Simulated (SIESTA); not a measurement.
**Worked example: self-consistent single point of NbP2 (P1, 6 atoms in the cell) in SIESTA**

Level of theory: LDA PW92, numerical atomic orbitals DZP, PseudoDojo LDA standard norm-conserving potentials (rewritten from UPF to PSML) (SIESTA 5.4.2).

This input was run:

```
# files in the folder: Nb.psml P.psml (PseudoDojo LDA standard)
SystemName  NbP2
SystemLabel NbP2

NumberOfAtoms                6
NumberOfSpecies              2
%block ChemicalSpeciesLabel
  1 41 Nb
  2 15 P
%endblock ChemicalSpeciesLabel
LatticeConstant              1.0 Ang
%block LatticeVectors
     4.444000000   -1.651865000    0.000000000
     4.444000000    1.651865000    0.000000000
    -3.682246000    0.000000000    6.622896000
%endblock LatticeVectors
AtomicCoordinatesFormat      ScaledCartesian
%block AtomicCoordinatesAndAtomicSpecies
     4.507484688   -0.018590089    5.278381883  1
     0.723501390   -0.012321261    1.305134377  1
     1.993032941   -0.015565524    5.975699980  2
     3.223362605    0.003483783    0.674767136  2
    -0.769808379    0.031344138    3.498796482  2
     5.939688754    0.011648952    3.135908142  2
%endblock AtomicCoordinatesAndAtomicSpecies

XC.functional                LDA
XC.authors                   PW92
PAO.BasisSize                DZP
PAO.EnergyShift              0.01 Ry
MeshCutoff                   400 Ry
%block kgrid.MonkhorstPack
    6   0   0  0.0
    0   6   0  0.0
    0   0   3  0.0
%endblock kgrid.MonkhorstPack
OccupationFunction           FD
ElectronicTemperature        100.0 meV

MaxSCFIterations             150
SCF.Mixer.Method             Pulay
SCF.Mixer.Weight             0.1
SCF.Mixer.History            6
SCF.DM.Tolerance             1.0E-05
Diag.ParallelOverK           true
WriteForces                  true
```

Output, abridged:

```
reinit: Reading from file input.fdf

reinit: System Name: NbP2
reinit: System Label: NbP2

coor:   Atomic-coordinates input format  =     Cartesian coordinates
coor:                                          (in units of alat)

siesta: Atomic coordinates (Bohr) and species
siesta:      8.51791  -0.03513   9.97470  1        1
siesta:      1.36722  -0.02328   2.46635  1        2
siesta:      3.76629  -0.02941  11.29244  2        3
siesta:      6.09127   0.00658   1.27513  2        4
siesta:     -1.45473   0.05923   6.61177  2        5
siesta:     11.22439   0.02201   5.92601  2        6

siesta: System type = bulk

initatomlists: Number of atoms, orbitals, and projectors:      6    90   108

siesta: ******************** Simulation parameters ****************************
redata: Spin configuration                          = none
redata: Time-Reversal Symmetry                      = T
redata: Number of Atomic Species                    =        2
redata: Mesh Cutoff                                 =   400.0000 Ry
redata: Net charge of the system                    =     0.0000 |e|
redata: Min. number of SCF Iter                     =        0
redata: Max. number of SCF Iter                     =      150
redata: SCF convergence failure will abort job
redata: SCF mix quantity                            = Hamiltonian
redata: Mix DM or H after convergence               =   F
redata: Recompute H after scf cycle                 =   F
redata: Mix DM in first SCF step                    =   T
redata: No kicks to SCF
redata: DM Mixing Weight for Kicks                  =     0.5000
redata: Require Harris convergence for SCF          =   F
redata: Harris energy tolerance for SCF             =     0.000100 eV
redata: Require DM convergence for SCF              =   T
redata: DM tolerance for SCF                        =     0.000010
redata: Require EDM convergence for SCF             =   F
redata: EDM tolerance for SCF                       =     0.001000 eV
redata: Require H convergence for SCF               =   T
redata: Hamiltonian tolerance for SCF               =     0.001000 eV
redata: Require (free) Energy convergence for SCF   =   F
redata: (free) Energy tolerance for SCF             =     0.000100 eV
redata: Using DFT-D3 dispersion                     =   F
redata: Using Saved Data (generic)                  =   F
redata: Method of Calculation                       = Diagonalization
redata: Electronic Temperature                      =  1160.4518 K
redata: Number of TDED substeps                     =        3
redata: Dynamics option                             = Single-point calculation
redata: Save all siesta data in one NC              =   F
redata: ***********************************************************************

%block SCF.Mixers
  Pulay
%endblock SCF.Mixers

%block SCF.Mixer.Pulay
  # Mixing method
  method pulay
  variant stable

  # Mixing options
  weight 0.1000
  weight.linear 0.1000
  history 6
%endblock SCF.Mixer.Pulay

DM_history_depth set to one: no extrapolation allowed by default for geometry relaxation
Size of DM history Fstack: 1
Total number of electrons:    46.000000
Total ionic charge:    46.000000

* ProcessorY, Blocksize:    1  64

* Orbital distribution balance (max,min):    90    90

k-point displ. along   1 input, could be:     0.00    0.50
k-point displ. along   2 input, could be:     0.00    0.50
 Kpoints in:           72 . Kpoints trimmed:           60

siesta: k-grid: Number of k-points = 60
siesta: k-points from Monkhorst-Pack grid
siesta: k-cutoff (effective) =     9.911 Ang
siesta: k-point supercell and displacements
siesta: k-grid:     6     0     0      0.000
siesta: k-grid:     0     6     0      0.000
siesta: k-grid:     0     0     3      0.000

diag: Algorithm                                     = D&C
diag: Parallel over k                               =   F
diag: Use parallel 2D distribution                  =   F
diag: Parallel block-size                           = 64
diag: Parallel distribution                         =     1 x     1
diag: Used triangular part                          = Lower
diag: Absolute tolerance                            =  0.100E-15
diag: Orthogonalization factor                      =  0.100E-05
diag: Memory factor                                 =  1.0000

superc: Internal auxiliary supercell:     7 x     7 x     5  =     245
superc: Number of atoms, orbitals, and projectors:   1470  22050  26460

                        Single-point calculation

superc: Internal auxiliary supercell:     7 x     7 x     5  =     245
superc: Number of atoms, orbitals, and projectors:   1470  22050  26460

outcell: Unit cell vectors (Ang):
        4.444000   -1.651865    0.000000
        4.444000    1.651865    0.000000
       -3.682246    0.000000    6.622896

outcell: Cell vector modules (Ang)   :    4.741075    4.741075    7.577710
outcell: Cell angles (23,13,12) (deg):    117.0960    117.0960     40.7809
outcell: Cell volume (Ang**3)        :     97.2359
new_DM -- step:     1
Initializing Density Matrix...

Attempting to read DM from file... Failed...
DM filled with atomic data:

InitMesh: MESH = 48 x 48 x 90 = 207360
InitMesh: Mesh cutoff (required, used) =   400.000   422.101 Ry

stepf: Fermi-Dirac step function

        iscf     Eharris(eV)        E_KS(eV)     FreeEng(eV)     dDmax    Ef(eV) dHmax(eV)
   scf:    1    -4100.966469    -4138.423919    -4138.438790  0.812208 -3.587910 13.942277
   scf:    2    -4153.671916    -4146.851019    -4146.865842  0.151874 -3.687625  8.941472
   scf:    3    -4153.265670    -4152.094218    -4152.114231  0.247038 -4.134322  1.170250
   scf:    4    -4152.011575    -4152.161380    -4152.180932  0.039414 -4.113823  1.872528
   scf:    5    -4152.369136    -4152.290254    -4152.310760  0.028208 -4.179927  0.949284
   scf:    6    -4152.169069    -4152.290308    -4152.312991  0.064255 -4.362366  0.781942
   [... 4 lines left out ...]
   scf:   11    -4152.359558    -4152.359574    -4152.381086  0.000263 -4.331080  0.001471
   scf:   12    -4152.359565    -4152.359570    -4152.381087  0.000093 -4.331049  0.001145
   scf:   13    -4152.359562    -4152.359566    -4152.381088  0.000079 -4.331100  0.000913
   scf:   14    -4152.359551    -4152.359558    -4152.381089  0.000151 -4.331274  0.000297
   scf:   15    -4152.359557    -4152.359558    -4152.381089  0.000010 -4.331270  0.000253

SCF Convergence by DM+H criterion
max |DM_out - DM_in|         :     0.0000097283
max |H_out - H_in|      (eV) :     0.0002529181
SCF cycle converged after 15 iterations

Using DM_out to compute the final energy and forces

siesta: E_KS(eV) =            -4152.3596

siesta: E_KS - E_eggbox =     -4152.3596

siesta: Atomic forces (eV/Ang):
     1    0.290188    0.306504    0.355397
     2   -0.834222    0.152519    0.554924
     3   -0.017840    0.004459   -0.369298
     4    0.340440   -0.113183   -0.125179
     5    0.341073   -0.251781   -0.263189
     6   -0.120859   -0.099688   -0.152183
   Tot   -0.001220   -0.001170    0.000472
   Max    0.834222
   Res    0.325695    sqrt( Sum f_i^2 / 3N )
   Max    0.834222    constrained

Stress tensor Voigt[x,y,z,yz,xz,xy] (kbar):       61.82       88.53       82.67       -0.67       -3.60       -2.55
(Free)E + p*V (eV/cell)    -4157.0951
Target enthalpy (eV/cell)    -4152.3811

siesta: Program's energy decomposition (eV):
siesta: Ebs     =      -938.042727
siesta: Eions   =      7296.756794
siesta: Ena     =      2205.421672
siesta: Ekin    =      1258.921606
siesta: Enl     =       540.230517
siesta: Eso     =         0.000000
siesta: Edftu   =         0.000000
siesta: DEna    =        71.144104
siesta: DUscf   =         2.757901
siesta: DUext   =         0.000000
siesta: Ex      =      -836.603697
siesta: Ec      =       -97.474867
siesta: Exc     =      -934.078564
siesta: Eharris =     -4152.359557
siesta: Etot    =     -4152.359558
siesta: FreeEng =     -4152.381089

siesta: Atomic forces (eV/Ang):
siesta:      1    0.290188    0.306504    0.355397
siesta:      2   -0.834222    0.152519    0.554924
siesta:      3   -0.017840    0.004459   -0.369298
siesta:      4    0.340440   -0.113183   -0.125179
siesta:      5    0.341073   -0.251781   -0.263189
siesta:      6   -0.120859   -0.099688   -0.152183
siesta: ----------------------------------------
siesta:    Tot   -0.001220   -0.001170    0.000472

siesta: Stress tensor (static) (eV/Ang**3):
siesta:     0.038585   -0.001595   -0.002246
siesta:    -0.001595    0.055259   -0.000419
siesta:    -0.002247   -0.000419    0.051598

siesta: Cell volume =         97.235876 Ang**3

siesta: Pressure (static):
siesta:                Solid            Molecule  Units
siesta:          -0.00052802         -0.00051612  Ry/Bohr**3
siesta:          -0.04848049         -0.04738751  eV/Ang**3
siesta:         -77.67431039        -75.92316614  kBar
```

The run converged in 15 iterations.

The starting cell comes from a database of computed structures (which also holds hypothetical and non-ambient phases and stackings), without a prior relaxation at this level. Its atoms were displaced at random from the sites of space group no. 12. Spin polarisation is off. Values carry the incompleteness of an atom-centred basis. With a pressure of about -8 GPa the cell is away from its equilibrium volume at this level. Forces in this geometry exceed 1 eV/Å.

Cost on one core of a shared machine: roughly 70 s.
